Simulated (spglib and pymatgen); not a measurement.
This cell was written in a non-standard basis with a shifted origin.

```xyz
8
Lattice="-8.6231 -1.9714 2.2882 -9.1794 3.4204 0.5830 -8.1806 3.9813 -3.6780" Properties=species:S:1:pos:R:3 pbc="T T T"
In   -12.9048     2.5575    -1.5574
In   -17.6533     3.6872    -0.2373
In   -12.0569     5.0987    -3.3087
In   -16.9303     1.4366     1.9204
Ir   -10.8906     4.3608    -0.8479
Ir   -15.0699     2.7345     0.2428
Pr   -10.9423     1.9124     1.1022
Pr   -15.0182     5.1829    -1.7073
```

Q: Determine the space group and list the independent atoms.

A: Orthorhombic, point group mmm, Pearson symbol oS16; the primitive cell holds 8 atoms. Sites, in one of the equivalent choices of origin:

Space group Cmcm (No. 63); a = 4.412 Å, b = 10.473 Å, c = 8.001 Å, α = β = γ = 90.00°

```
atom  site  symmetry       x       y       z
----  ----  --------  ------  ------  ------
Pr      4c       m2m  0.0000  0.5693  0.2500
In      8f       m..  0.0000  0.1465  0.5515
Ir      4c       m2m  0.0000  0.2813  0.2500
```

Structure: Materials Project mp-1206065, relaxed with DFT. Analysis: spglib and pymatgen, 0.01 Å.
